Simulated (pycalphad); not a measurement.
Source of the numbers: pycalphad with the COST 507 light-alloy database (1999); pressure 1 atm. The database dates from 1999; later assessments differ in places, in temperatures and in the compounds included. Phase fractions are per mole of atoms.

Task: Give the equilibrium state of Zn-6.2Al (at.%) at 510 K.

Result: hcp (Zn), fraction 0.943, with 1.0 Al at.%; fcc, fraction 0.057, with 91.3 Al at.%.

Task: Give the equilibrium state of Zn-6.2Al (at.%) at 670 K.

Result: liquid, fraction 0.942, with 6.5 Al at.%; hcp (Zn), fraction 0.058, with 1.9 Al at.%.
